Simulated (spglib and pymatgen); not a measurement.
MgTi4(PO4)6: a form to analyse

MgTi4(PO4)6: trigonal, a = 8.6552 Å, b = 8.6552 Å, c = 20.9260 Å, α = 90.00°, β = 90.00°, γ = 120.00°.

Q: Compute d for (-2 3 -1) and (3 1 -1) and their interplanar angle.

A: d(-2 3 -1) = 2.807 Å, d(3 1 -1) = 2.069 Å, angle between normals 86.3°; both lie in the zone [-2 -5 -11].

Q: Give the spacings of the planes (-2 -1 3) and (031) and the angle between them.

A: d(-2 -1 3) = 2.625 Å, d(031) = 2.481 Å, angle between normals 130.6°; both lie in the zone [-5 1 -3].

Q: Give the spacings of the planes (312) and (-1 0 3) and the angle between them.

A: d(312) = 2.039 Å, d(-1 0 3) = 5.106 Å, angle between normals 120.4°; both lie in the zone [3 -11 1].

Structure: Materials Project mp-1222070, relaxed with DFT. Worked out with spglib and pymatgen to 0.01 Å.
